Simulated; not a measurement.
Input and output of a self-consistent single point for LaAl2 (P1, 6 atoms in the cell) (unnamed code)

Method of the run: LDA (PW92), default PAW files made with PBE (plane waves; the unnamed code).

This input was run:

Input for the unnamed code:
```yaml
crystal:
  lattice:
    - [0.00000000, 4.06734300, 4.06734300]
    - [4.06734300, 0.00000000, 4.06734300]
    - [4.06734300, 4.06734300, 0.00000000]
  atoms:
    - { symbol: Al, position: [0.09601200, 0.13727400, 0.15150600] }
    - { symbol: Al, position: [0.62568900, 0.10527700, 0.13129000] }
    - { symbol: Al, position: [0.13315300, 0.63047800, 0.09832000] }
    - { symbol: Al, position: [0.12860200, 0.12082200, 0.63988100] }
    - { symbol: La, position: [0.74895100, 0.76110500, 0.74470500] }
    - { symbol: La, position: [0.51759500, 0.49504500, 0.48429900] }
basis:
  ecutwfc: 420.0
kpoints:
  mp_grid: { grid: [7, 7, 7] }
hamiltonian:
  xc: lda
  pseudopotentials: { kind: paw }
scf:
  occupations: { method: fermi_dirac, width: 0.1 }
output:
  forces: true
  eigenvalues: true
  stress: true
```

The program printed (abridged):

```
WARN dft: RAYON_NUM_THREADS=1 ignored (pool sized by the plan → 1); use --threads N
Pseudopotentials: kind: paw
Pseudopotential: Al, paw, valence charge 3
Pseudopotential: La, paw, valence charge 11
Crystal: 6 atoms, lattice volume = 134.574 Å³
Basis set: ecut = 420 eV, 2685 PW (Γ)
Bands: 23, of which v1, the nominal top of the filled ones, is band 17 counted from 1 (16 counted from 0)
Symmetry: 1 space group operations
Space group: P1 (ITA 1), of the structure as read, at distance tolerance 5.1e-5 Å
k-points: 172 of 343 (time reversal used)
PAW frozen core: Al, regenerated for the run's functional, and the local potential with it
PAW frozen core: La, regenerated for the run's functional, and the local potential with it
Initial density: superposition of atomic densities (neutral atoms: chi_scale 0, normalization atom), corrected by the library's trained network
Initial wavefunctions: pseudopotential atomic-orbital guess
Eigensolver: davidson
Functional: x = slater, c = lda
SCF iter   1: F=—  HF=-14206.627132 eV  |F-HF|=—  |Δ(HF+E_count)|=         —  Δρ=4.17e-3  dr2=1.74e-2  ethr=1.77e-3  ⟨swp⟩=6.6  Hψ=21882  notcnv=0
all-band conjugate gradients solve this SCF's bands
preconditioner: auto → Kerker (q_TF=auto, 2.169 Å⁻¹)
SCF iter   2: F=—  HF=-14206.621526 eV  |F-HF|=—  |Δ(HF+E_count)|=   5.61e-3  Δρ=2.24e-3  dr2=5.34e-3  ethr=5.13e-5  ⟨swp⟩=3.0  Hψ=9896  notcnv=0
SCF iter   3: F=—  HF=-14206.620527 eV  |F-HF|=—  |Δ(HF+E_count)|=   9.99e-4  Δρ=5.20e-4  dr2=4.35e-4  ethr=1.57e-5  ⟨swp⟩=2.8  Hψ=6249  notcnv=0
SCF iter   4: F=—  HF=-14206.620421 eV  |F-HF|=—  |Δ(HF+E_count)|=   1.06e-4  Δρ=1.17e-4  dr2=2.51e-5  ethr=1.28e-6  ⟨swp⟩=1.8  Hψ=4560  notcnv=0
SCF iter   5: F=—  HF=-14206.620413 eV  |F-HF|=—  |Δ(HF+E_count)|=   7.50e-6  Δρ=1.23e-5  dr2=4.11e-7  ethr=7.38e-8  ⟨swp⟩=2.3  Hψ=6703  notcnv=0
SCF iter   6: F=-14206.620413 eV  HF=-14206.620413 eV  |F-HF|=6.02e-9  |Δ(HF+E_count)|=   6.98e-8  Δρ=2.67e-6  dr2=1.25e-8  ethr=2.94e-10  ⟨swp⟩=10.7  Hψ=21242  notcnv=0
SCF 1 converged in 6 iterations: F = -14206.620413 eV  dr2 = 1.25e-8
SCF converged after 6 iterations
Free energy (F): -14206.620413 eV
Harris-Foulkes:  -14206.620413 eV  (|F-HF|=6.02e-9)
Internal energy: -14206.493075 eV  (E = F + TS)
E sigma→0 (E₀):  -14206.556744 eV
Entropy (-TS):   -0.127338 eV (-21.223 meV/atom)
Fermi energy:    9.628845 eV
--- Per-component energies (eV) ---
  E_band       = -53.043622
  E_kinetic    = 476.393986
  E_local      = -766.320365  (includes V_loc(G=0)·N_el)
  E_nonlocal   = 242.506034
  E_hartree    = 278.225609
  E_xc         = -434.073793
  E_vxc        = -412.099745  (∫ρ·V_xc dr)
  E_paw        = -12261.015750  (= ΣΔE_a)
  E_vpaw       = -149.973476  (= ΣTr[D̂ρ^β])
  E_aug_tail   = -0.000016  (compensation charges beyond the density's cutoff)
  E_ewald      = -1743.077080
  E_core_change = 0.868299  (= ΣΔE_core)
  E_smearing   = -0.127338  (= −TS)
  E_closure    = -0.000000  (closes the sum)
  Σ components = -14206.620413   (vs F -14206.620413, Δ=0.00e0)
--- Forces (eV/Å), atoms counted from 1 ---
  atom   1  Al    -0.68963580     0.08518790     0.32094842
  atom   2  Al     0.26379396    -0.18713346     0.25337366
  atom   3  Al     0.20988998     0.40317687    -0.18375425
  atom   4  Al    -0.11622687    -0.30466987     0.15640350
  atom   5  La    -0.13408154     0.11848681    -0.23308926
  atom   6  La     0.46625631    -0.11505189    -0.31388911
  max |Σ_I F_I| component: 7.05e-6 eV/Å
--- Stress (GPa, compression-positive) ---
       -2.902053      -0.168163      -0.181334
       -0.168163      -3.138293      -0.119473
       -0.181334      -0.119473      -2.895697
  P = ⅓ Tr σ = -2.9787 GPa (-29.787 kbar)
  The stress holds the Pulay correction. Without it, at fixed plane waves, as pw.x and ABINIT print it: P = -3.0118 GPa
--- Band table (eV; the first three rows and the last of 172) ---
  k-point 0: bands = ["-23.0044", "-22.7332", "-7.0630", "-6.9621", "-6.8574", "-6.4346", "-6.3649", "-6.2877", "1.1588", "6.1829", "6.5792", "6.6506", "6.7341", "7.3168", "7.3267", "7.6721", "7.7668", "7.7976", "10.7590", "11.3670", "11.3985", [...]
  k-point 1: bands = ["-22.9938", "-22.7442", "-7.0729", "-6.9818", "-6.8811", "-6.4108", "-6.3523", "-6.2780", "1.3267", "5.3820", "6.2588", "6.3141", "7.1120", "7.6453", "7.7280", "7.8998", "7.9659", "8.1040", "11.0431", "11.1979", "11.2513", [...]
  k-point 2: bands = ["-22.9655", "-22.7734", "-7.0962", "-7.0265", "-6.9273", "-6.3641", "-6.3301", "-6.2464", "1.7728", "4.4165", "5.9200", "5.9702", "6.8599", "7.8471", "7.8800", "8.7609", "8.8905", "9.3307", "10.7594", "10.9573", "11.0217", [...]
  k-point 171: bands = ["-22.9463", "-22.7926", "-7.1496", "-7.0952", "-6.8996", "-6.4421", "-6.2377", "-6.1924", "2.5261", "3.4769", "5.4882", "5.7937", "7.4079", "8.1007", "8.1760", "9.0834", "9.8453", "10.0282", "10.3130", "10.5973", "11.1163", [...]
```

The run converged in 6 iterations.

The starting cell was generated: these elements placed on a structure prototype, without a prior relaxation; it need not be a known phase or ordering of this composition. Its atoms were displaced at random. The unnamed code's pressure includes its estimate of the finite-basis (Pulay) stress.

Cost on one core of a shared machine: roughly 80 s.
